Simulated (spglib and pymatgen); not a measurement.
YCrTeO₆ in P-31c

Space group P-31c (No. 163); a = b = 5.1914 Å, c = 9.8350 Å, α = β = 90.00°, γ = 120.00°

```csv
atom,site,symmetry,x,y,z
Y,2b,-3..,0.0000,0.0000,0.0000
Cr,2c,3.2,0.3333,0.6667,0.2500
Te,2d,3.2,0.6667,0.3333,0.2500
O,12i,1,0.3653,0.0099,0.3603
```

All Cr atoms are moved by 0.15 Å along [100], the rest is kept.

Task: What space group results, and how do the sites split?

Result: Monoclinic, point group m (order 2, from 12), Pearson symbol mS36. Geometry alone; nothing is said of energy. Sites in one of the equivalent settings:

Space group Cc (No. 9); a = 5.1914 Å, b = 8.9918 Å, c = 9.8350 Å, α = 90.00°, β = 90.00°, γ = 90.00°

```csv
atom,site,symmetry,x,y,z
Y,4a,1,0.0000,0.0000,0.0000
Cr,4a,1,0.0289,0.3333,0.2500
Te,4a,1,0.0000,0.6667,0.2500
O,4a,1,0.3273,0.3173,0.3603
O,4a,1,0.1727,0.1827,0.6397
O,4a,1,0.3604,0.0050,0.3603
O,4a,1,0.1396,0.5050,0.1397
O,4a,1,0.3124,0.6777,0.3603
O,4a,1,0.1876,0.1777,0.1397
```

Coordinates from mp-1105234 of the Materials Project (computed, not measured). Worked out with spglib and pymatgen to 0.01 Å.
